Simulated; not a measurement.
**Mg on Co(0001): change of the work function**

Aim: the work function of Co(0001) at several coverages of Mg (fcc site), and the dipole that each adsorbate carries.

Calculated with an electronic-structure code; plane-wave DFT, PBE, built-in PAW.

Report form: the programs' logs are mostly left out.

### Step 1. The structure

The cell holds 4 atoms: 4 Co. Cell: a = 2.510 Å, b = 2.510 Å, c = 24.107 Å, α = 90.0°, β = 90.0°, γ = 60.0°. Vacuum lies along c.

### Step 2. The clean slab

The bare slab comes first, as the zero from which every change is counted. The two lowest layers are held at bulk places and the upper ones relax. The dipole correction removes the false field that a one-sided slab makes across the periodic vacuum, so each face gets a flat vacuum level of its own.

input.yaml reads:

```yaml
crystal:
  lattice:
    - [2.51, 0.0, 0.0]
    - [1.255, 2.1737237635, 0.0]
    - [0.0, 0.0, 24.10683]
  atoms:
    - { symbol: Co, position: [0.6666666667, 0.6666666667, 0.3733381784], spin: 1.7 }
    - { symbol: Co, position: [0.0, 0.0, 0.4577793928], spin: 1.7 }
    - { symbol: Co, position: [0.6666666667, 0.6666666667, 0.5422206072], spin: 1.7 }
    - { symbol: Co, position: [0.0, 0.0, 0.6266618216], spin: 1.7 }
magnetization:
  spin_polarized: true
kpoints:
  mp_grid: { grid: [14, 14, 1] }
hamiltonian:
  xc: pbe
scf:
  occupations: { method: fermi_dirac, width: 0.1 }
  convergence: { dr2_threshold: 1.0e-08 }
efield:
  axis: 3
  dipole_correction: true
  ramp_position: 0.97
  ramp_width: 0.06
relax:
  f_tol: 0.02
  max_steps: 60
  constraints: [{ sites: [0, 1] }]
output:
  write_potential: true
  write_density: true
  volumetric_format: npy
```

Command:

```console
$ dft run input.yaml --threads 4 --pin off --max-ram 12288MiB --backend cpu --events-out ev --progress --plain --runs-dir out
```

Elapsed: 45 s, on 4 threads of Arm Neoverse V2, shared host; peak memory 0.52 GiB.

The steps of the relaxation:

```tsv
step	energy less that of the first step (eV)	largest force component (eV/Å)
1	0.0000	0.4824
2	-0.0152	0.3175
3	-0.0230	0.0621
4	-0.0233	0.0061
```

Forces are held to the 6 operations that the run works with; a distortion that breaks them can't arise in this run.

The atoms that moved most (Å):

```tsv
atom	dx	dy	dz	length
Co4	0.000	0.000	-0.078	0.078
Co3	0.000	0.000	0.011	0.011
```

Final coordinates:

```cif
data_structure
_symmetry_space_group_name_H-M 'P 1'
_symmetry_Int_Tables_number 1
_cell_length_a 2.5100
_cell_length_b 2.5100
_cell_length_c 24.1068
_cell_angle_alpha 90.000
_cell_angle_beta 90.000
_cell_angle_gamma 60.000
_cell_volume 131.53
loop_
_atom_site_label
_atom_site_type_symbol
_atom_site_fract_x
_atom_site_fract_y
_atom_site_fract_z
_atom_site_occupancy
Co1 Co 0.66667 0.66667 0.37334 1
Co2 Co 0.00000 0.00000 0.45778 1
Co3 Co 0.66667 0.66667 0.54268 1
Co4 Co 0.00000 0.00000 0.62341 1
```

This step gave:

```
energy at zero smearing        : -20503.1207 eV
total moment                   : 6.774 μB
site moments                   : 1.807, 1.747, 1.732, 1.781 μB
work function, upper face      : 4.929 eV
work function, lower face      : 4.991 eV
dipole along the normal        : 0.001869 e·Å
step between the vacuum levels : -0.06197 eV
```

Running mean over 2.03561 Å of the planar mean; the ramp of the sawtooth is left out. Electron's electrostatic potential energy less the Fermi level against z:

z (Å), electron's electrostatic potential energy less the Fermi level (eV) and a bar from the least value:
```
      3.0        5.0 ##############################
      3.5        5.0 ##############################
      4.0        5.0 ##############################
      4.5        5.0 ##############################
      5.0        5.0 ##############################
      5.5        5.0 ##############################
      6.0        4.9 ##############################
      6.5        4.8 ##############################
      7.0        4.2 #############################
      7.5        1.9 ########################
      8.0       -3.5 ###############
      8.5       -8.6 #####
      9.0      -10.3 ##
      9.5      -10.5 ##
     10.0      -10.5 ##
     10.5      -10.5 ##
     11.0      -10.6 ##
     11.5      -10.5 ##
     12.0      -10.4 ##
     12.5      -10.5 ##
     13.0      -10.6 ##
     13.5      -11.1 #
     14.0      -11.5 
     14.5      -11.2 #
     15.0      -10.4 ##
     15.5       -8.8 #####
     16.0       -3.8 ##############
     16.5        1.7 ########################
     17.0        4.1 ############################
     17.5        4.7 #############################
     18.0        4.9 ##############################
     18.5        4.9 ##############################
     19.0        4.9 ##############################
     19.5        4.9 ##############################
     20.0        4.9 ##############################
     20.5        4.9 ##############################
     21.0        4.9 ##############################
```

Site moment by atom:

```tsv
atom	site moment (μB)
Co1	1.81
Co2	1.75
Co3	1.73
Co4	1.78
```

The relaxation took 4 steps and lowered the energy by 0.023 eV; the largest force on the free atoms ends at 0.0061 eV/Å.

The work function of the upper face is 4.93 eV.

### Step 3. Adsorbate added, k-mesh 7×7×1, coverage 0.25 ML

System of this step: Mg/Co(0001). The cell holds 17 atoms: 16 Co and 1 Mg. Cell: a = 5.020 Å, b = 5.020 Å, c = 26.428 Å, α = 90.0°, β = 90.0°, γ = 60.0°. Vacuum lies along c.

The clean slab as it ended is repeated in the plane and the adsorbate is set on one face; the cell's size fixes the coverage, and the k-mesh shrinks with it to keep the sampling density about even. Adsorbate and upper layers relax, since the dipole depends on the height.

input.yaml reads:

```yaml
crystal:
  lattice:
    - [5.02, 0.0, 0.0]
    - [2.51, 4.347447527, 0.0]
    - [0.0, 0.0, 26.4284266908]
  atoms:
    - { symbol: Co, position: [0.3333333333, 0.3333333333, 0.3405424055], spin: 1.81 }
    - { symbol: Co, position: [0.0, 0.0, 0.4175659085], spin: 1.75 }
    - { symbol: Co, position: [0.3333333333, 0.3333333333, 0.4950046098], spin: 1.73 }
    - { symbol: Co, position: [0.0, 0.0, 0.5686496057], spin: 1.78 }
    - { symbol: Co, position: [0.3333333333, 0.8333333333, 0.3405424055], spin: 1.81 }
    - { symbol: Co, position: [0.0, 0.5, 0.4175659085], spin: 1.75 }
    - { symbol: Co, position: [0.3333333333, 0.8333333333, 0.4950046098], spin: 1.73 }
    - { symbol: Co, position: [0.0, 0.5, 0.5686496057], spin: 1.78 }
    - { symbol: Co, position: [0.8333333333, 0.3333333333, 0.3405424055], spin: 1.81 }
    - { symbol: Co, position: [0.5, 0.0, 0.4175659085], spin: 1.75 }
    - { symbol: Co, position: [0.8333333333, 0.3333333333, 0.4950046098], spin: 1.73 }
    - { symbol: Co, position: [0.5, 0.0, 0.5686496057], spin: 1.78 }
    - { symbol: Co, position: [0.8333333333, 0.8333333333, 0.3405424055], spin: 1.81 }
    - { symbol: Co, position: [0.5, 0.5, 0.4175659085], spin: 1.75 }
    - { symbol: Co, position: [0.8333333333, 0.8333333333, 0.4950046098], spin: 1.73 }
    - { symbol: Co, position: [0.5, 0.5, 0.5686496057], spin: 1.78 }
    - { symbol: Mg, position: [0.1666666667, 0.1666666667, 0.6594575945] }
magnetization:
  spin_polarized: true
kpoints:
  mp_grid: { grid: [7, 7, 1] }
hamiltonian:
  xc: pbe
scf:
  occupations: { method: fermi_dirac, width: 0.1 }
  convergence: { dr2_threshold: 1.0e-08 }
efield:
  axis: 3
  dipole_correction: true
  ramp_position: 0.97
  ramp_width: 0.06
relax:
  f_tol: 0.02
  max_steps: 60
  constraints: [{ sites: [0, 1, 4, 5, 8, 9, 12, 13] }]
output:
  bader: true
  dos: { projected: true, e_range: [-8, 4] }
  write_potential: true
  write_density: true
  volumetric_format: npy
  elf: true
```

Run time: 11 min. Hardware: 4 threads; peak memory 3.2 GiB.

Step by step:

```tsv
step	energy less that of the first step (eV)	largest force component (eV/Å)
1	0.0000	0.8084
2	-0.0971	0.4231
3	-0.1213	0.3387
4	-0.0925	0.3640
5	-0.1337	0.0259
6	-0.1339	0.0102
```

Relaxation step 4 was tried and not accepted.

The run keeps the 6 symmetry operations that it works with, so distortions that break them were not tested.

The atoms that moved most (Å):

```tsv
atom	dx	dy	dz	length
Mg17	0.000	0.000	-0.284	0.284
Co16	0.000	0.000	0.074	0.074
Co12	0.020	-0.012	-0.017	0.029
Co8	0.000	0.023	-0.017	0.029
Co4	-0.020	-0.012	-0.017	0.029
Co15	0.000	0.000	-0.023	0.023
Co3	0.008	0.005	0.001	0.009
Co7	0.000	-0.009	0.001	0.009
```

Final coordinates:

```cif
data_structure
_symmetry_space_group_name_H-M 'P 1'
_symmetry_Int_Tables_number 1
_cell_length_a 5.0200
_cell_length_b 5.0200
_cell_length_c 26.4284
_cell_angle_alpha 90.000
_cell_angle_beta 90.000
_cell_angle_gamma 60.000
_cell_volume 576.78
loop_
_atom_site_label
_atom_site_type_symbol
_atom_site_fract_x
_atom_site_fract_y
_atom_site_fract_z
_atom_site_occupancy
Co1 Co 0.33333 0.33333 0.34054 1
Co2 Co 0.00000 0.00000 0.41757 1
Co3 Co 0.33437 0.33437 0.49504 1
Co4 Co 0.99735 0.99735 0.56800 1
Co5 Co 0.33333 0.83333 0.34054 1
Co6 Co 0.00000 0.50000 0.41757 1
Co7 Co 0.33437 0.83126 0.49504 1
Co8 Co 0.99735 0.50531 0.56800 1
Co9 Co 0.83333 0.33333 0.34054 1
Co10 Co 0.50000 0.00000 0.41757 1
Co11 Co 0.83126 0.33437 0.49504 1
Co12 Co 0.50531 0.99735 0.56800 1
Co13 Co 0.83333 0.83333 0.34054 1
Co14 Co 0.50000 0.50000 0.41757 1
Co15 Co 0.83333 0.83333 0.49412 1
Co16 Co 0.50000 0.50000 0.57143 1
Mg17 Mg 0.16667 0.16667 0.64871 1
```

Numbers from this step:

* energy at zero smearing: -83936.5316 eV
* total moment: 26.70 μB
* work function, upper face: 3.018 eV
* work function, lower face: 4.986 eV
* dipole along the normal: 0.2373 e·Å
* step between the vacuum levels: -1.968 eV

Running mean over 2.03561 Å of the planar mean; the ramp of the sawtooth is left out. Electron's electrostatic potential energy less the Fermi level against z:

```tsv
z (Å)	electron's electrostatic potential energy less the Fermi level (eV)
3.5	4.99
4.0	4.98
4.5	4.98
5.0	4.98
5.5	4.97
6.0	4.92
6.5	4.76
7.0	4.20
7.5	1.93
8.0	-3.46
8.5	-8.58
9.0	-10.3
9.5	-10.5
10.0	-10.5
10.5	-10.5
11.0	-10.6
11.5	-10.5
12.0	-10.5
12.5	-10.5
13.0	-10.6
13.5	-11.0
14.0	-11.4
14.5	-11.1
15.0	-10.5
15.5	-9.22
16.0	-5.53
16.5	-1.78
17.0	-0.382
17.5	-0.182
18.0	0.547
18.5	1.81
19.0	2.52
19.5	2.82
20.0	2.94
20.5	2.99
21.0	3.01
21.5	3.01
22.0	3.02
22.5	3.02
23.0	3.02
```

The density of states has structure finer than the step of the table below, so its rows give means over 0.25 eV, whole bins alone (the curve runs from -8 to 1.98 eV). Peaks (eV: height): total -2.440: 55.6, -2.260: 51.7, -2.110: 64.5, -1.620: 46.8, -1.050: 63.1, -0.810: 80.9, -0.690: 47.4; up -3.400: 37.3, -2.650: 31.1, -2.440: 39.1, -2.110: 50.4, -1.620: 33.4, -1.050: 41.2, -0.810: 46.3; down -2.260: 34.2, -1.320: 27.5, -0.840: 37.1, -0.690: 30.1, -0.360: 32.2, 0.900: 32.3, 0.990: 41.2.

Table of density of states by energy, zero at the Fermi level; means over each step; values in states/eV a cell:

```tsv
energy (eV)	total	up	down
-7.75	0.881	0.446	0.435
-7.50	0.953	0.484	0.469
-7.25	1.41	0.733	0.675
-7.00	2.07	1.06	1.01
-6.75	1.96	1.00	0.955
-6.50	1.94	0.977	0.964
-6.25	2.85	1.47	1.38
-6.00	1.20	0.573	0.632
-5.75	3.00	2.25	0.748
-5.50	5.22	2.55	2.67
-5.25	3.65	1.86	1.79
-5.00	8.03	6.83	1.21
-4.75	9.85	8.11	1.74
-4.50	16.1	12.1	3.96
-4.25	16.7	14.5	2.13
-4.00	17.2	10.2	7.00
-3.75	21.0	16.4	4.60
-3.50	25.9	19.0	6.94
-3.25	19.4	10.5	8.90
-3.00	26.3	17.1	9.25
-2.75	31.6	21.2	10.3
-2.50	41.6	30.3	11.4
-2.25	43.6	23.9	19.6
-2.00	28.8	21.3	7.50
-1.75	25.6	17.9	7.75
-1.50	38.6	21.4	17.2
-1.25	39.8	20.5	19.3
-1.00	51.9	26.5	25.4
-0.75	50.6	25.2	25.4
-0.50	19.2	3.82	15.4
-0.25	18.5	3.58	14.9
0.00	12.8	3.08	9.68
0.25	21.3	4.05	17.2
0.50	20.1	2.05	18.1
0.75	23.0	2.49	20.5
1.00	35.5	3.71	31.8
1.25	19.1	3.97	15.2
1.50	8.54	2.55	5.99
1.75	5.24	2.14	3.11
```

Projected DOS per atom over height of the atomic layer and energy from the Fermi level. Layers: Co4 Co4 Co4 Co4 Mg from below.

Values in states/eV, 22 rows by 5 columns, each cell a mean:
```
0.27 0.25 0.23 0.27 0.05
0.86 1.03 1.04 0.85 0.18
1.60 1.76 1.73 1.43 0.42
1.45 0.95 0.94 1.42 0.39
0.94 0.82 0.78 0.99 0.42
1.61 1.51 1.53 1.54 0.35
3.23 2.98 3.20 3.05 0.24
2.80 2.19 1.90 2.60 0.14
1.73 1.41 1.27 1.64 0.19
2.92 2.36 2.30 2.74 0.42
2.00 1.85 1.97 2.26 0.49
1.17 1.50 1.46 1.27 0.31
1.13 1.36 1.35 1.28 0.17
0.80 1.20 1.21 0.81 0.07
0.54 0.96 1.07 0.68 0.10
0.30 0.50 0.58 0.36 0.07
0.22 0.28 0.31 0.27 0.06
0.07 0.12 0.12 0.10 0.01
0.11 0.18 0.16 0.14 0.02
0.09 0.16 0.15 0.12 0.01
0.04 0.10 0.11 0.06 0.01
0.02 0.08 0.09 0.03 0.00
```
Columns: height of the atomic layer (Å) from 9 to 17.1; rows upwards: energy from the Fermi level (eV) from -7.96 to 1.95.

Projected DOS per atom, spin up over height of the atomic layer and energy from the Fermi level. Layers: Co4 Co4 Co4 Co4 Mg from below.

Ten even steps from '0' (0.00 states/eV) to '9' (2.05 states/eV), each cell a mean:
```
00000
00000
00000
00000
00001
11221
69970
85560
64450
96690
76670
33331
44440
34420
13420
12210
00000
00000
00000
00000
00000
00000
```
Columns: height of the atomic layer (Å) from 9 to 17.1; rows upwards: energy from the Fermi level (eV) from -7.96 to 1.95.

Projected DOS per atom, spin down over height of the atomic layer and energy from the Fermi level. Layers: Co4 Co4 Co4 Co4 Mg from below.

Ten even steps from '0' (0.00 states/eV) to '9' (1.87 states/eV), each cell a mean:
```
10010
34430
88871
64461
43340
66550
95780
65460
22220
45441
12331
23320
12210
01110
01100
00000
00000
00000
00000
00000
00000
00000
```
Columns: height of the atomic layer (Å) from 9 to 17.1; rows upwards: energy from the Fermi level (eV) from -7.96 to 1.95.

Site moment by atom:

```tsv
atom	site moment (μB)
Co1	1.80
Co2	1.73
Co3	1.73
Co4	1.65
Co5	1.80
Co6	1.73
Co7	1.73
Co8	1.65
Co9	1.80
Co10	1.73
Co11	1.73
Co12	1.65
Co13	1.81
Co14	1.74
Co15	1.68
Co16	1.82
Mg17	0.01
```

Spin density in the ca plane at fractional y = 0.000, with atoms of Co within 0.2 Å of it.

Ten even steps from '0' (0.0 e/Å³) to '9' (5.3 e/Å³), each cell a mean:
```
00000001530000000015200000000000000000000000
00000000000000000000000000000000000000000000
00000000000000000000000000000000000000000000
00000000000000000000000000000000000000000000
00000000000000000000000000000000000000000000
00000001530000000015200000000000000000000000
00000002950000000029300000000000000000000000
00000000110000000001000000000000000000000000
00000000000000000000000000000000000000000000
00000000000000000000000000000000000000000000
00000000000000000000000000000000000000000000
00000000110000000001000000000000000000000000
00000002950000000029300000000000000000000000
```
Columns run along c (16.0 Å, from fractional 0.31 to 0.91 of the cell), rows up along a (5.0 Å). Atoms in or near the plane, at fractional coordinates: Co at (0.42, 0.00), Co at (0.57, 0.00), Co at (0.42, 0.50), Co at (0.57, 0.51).

Valence density in the ca plane at fractional y = 0.000, with atoms of Co within 0.2 Å of it. It is the smooth field of the valence electrons, not physical close to the nuclei.

Ten steps, logarithmic in the rise over the least value, from '0' (0 e/Å³) to '9' (42 e/Å³), each cell a mean:
```
00111126874111111369731000000000000000000000
01111112431111111134310000000000000000000000
01221111111112221111100000000000000000000000
01221111111112221111100000000000000000000000
01111112431111111134310000000000000000000000
00111126874111111369731000000000000000000000
00111127984111111379841000000000000000000000
00111114652111111246521000000000000000000000
01221111221112211112110000000000000000000000
01232111111112321111100011000000000000000000
01221111221112211112110000000000000000000000
00111114652111111246521000000000000000000000
00111127984111111379841000000000000000000000
```
Columns run along c (16.0 Å, from fractional 0.31 to 0.91 of the cell), rows up along a (5.0 Å). Atoms in or near the plane, at fractional coordinates: Co at (0.42, 0.00), Co at (0.57, 0.00), Co at (0.42, 0.50), Co at (0.57, 0.51).

Electrostatic potential energy in the ca plane at fractional y = 0.000, with atoms of Co within 0.2 Å of it. With pseudopotentials it is smooth inside the atoms' cores, unlike the true potential.

Ten even steps from '0' (-54 eV) to '9' (7 eV), each cell a mean:
```
99999961004899999610058999999999999999999999
98878985347998789853479999999999999999999999
98557999889986578988899999999999999999999999
98557999889986578988899999999999999999999999
98878985347998789853479999999999999999999999
99999961004899999610058999999999999999999999
99999960003899998500048999999999999999999999
99889973125898899731268988899999999999999999
98668998678987679987789877789999999999999999
97557999999985568999999876789999999999999999
98668998678987679987789877789999999999999999
99889973125898899731268988899999999999999999
99999960003899998500048999999999999999999999
```
Columns run along c (16.0 Å, from fractional 0.31 to 0.91 of the cell; values clipped at the 3rd and 97th percentile), rows up along a (5.0 Å). Atoms in or near the plane, at fractional coordinates: Co at (0.42, 0.00), Co at (0.57, 0.00), Co at (0.42, 0.50), Co at (0.57, 0.51).

The relaxation took 6 steps and lowered the energy by 0.13 eV; the largest force on the free atoms ends at 0.010 eV/Å.

By hand: a sheet of dipoles makes a step −p/(ε₀A) in the electron's potential. With e/ε₀ = 180.95 V·Å, p = 0.2373 e·Å and A = 21.82 Å², that is −180.95 × (0.2373) / 21.82 = -1.968 eV, and the two vacuum levels of the run differ by -1.968 eV.

The covered face has 3.02 eV, -1.91 eV against the clean one; the bare back face has moved by -0.01 eV, a measure of how thin the slab is.

[end of part 1 of 3]

[Logs are printed without paths, hosts, clocks, repeated set-up lines and the standing remarks that a program may print on its own settings, such as how far it seeks lower states.]

[Hosts, paths, dates, database ids (printed as entryN), source tags and the programs' standing remarks are cut or masked in the printed files.]

[Maps of the electrostatic potential energy from the program leave out the sawtooth potential of an applied field or a dipole correction, so their vacuum need not be flat; planar profiles and work functions include it.]

[The density of states shown here was stored with 400 of the rows of the run's finer table, so its peaks can read low, often by over a quarter, or be missed, and its means over a window can be off by a tenth or more.]
